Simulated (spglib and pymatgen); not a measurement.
The cell below is in an arbitrary setting: basis, origin, orientation and order of atoms are not standard.

```cif
data_As2BaMn2
_chemical_formula_sum 'As2 Ba1 Mn2'
_space_group_name_H-M_alt 'P 1'
_space_group_IT_number 1
_cell_length_a 7.33839
_cell_length_b 20.29663
_cell_length_c 7.33839
_cell_angle_alpha 154.369
_cell_angle_beta 146.224
_cell_angle_gamma 15.715
loop_
_space_group_symop_operation_xyz
  'x, y, z'
loop_
_atom_site_label
_atom_site_type_symbol
_atom_site_fract_x
_atom_site_fract_y
_atom_site_fract_z
_atom_site_occupancy
As1 As 0.00991 0.23266 0.14381 1
As2 As 0.73375 0.50882 0.14381 1
Ba1 Ba 0.37183 0.87074 0.14381 1
Mn1 Mn 0.62183 0.12074 0.64381 1
Mn2 Mn 0.12183 0.62074 0.64381 1
```

Q: Reduce this cell to its standard setting and name the space group.

A: Tetragonal, point group 4/mmm, Pearson symbol tI10; the primitive cell holds 5 atoms. Sites, in one of the equivalent choices of origin:

Space group I4/mmm (No. 139); a = b = 4.264 Å, c = 13.381 Å, α = β = γ = 90.00°

```
atom  site  symmetry       x       y       z
----  ----  --------  ------  ------  ------
Ba      2a     4/mmm  0.0000  0.0000  0.0000
Mn      4d      -4m2  0.0000  0.5000  0.2500
As      4e       4mm  0.0000  0.0000  0.3619
```

Structure: Materials Project mp-15608, relaxed with DFT. Worked out with spglib and pymatgen to 0.01 Å.
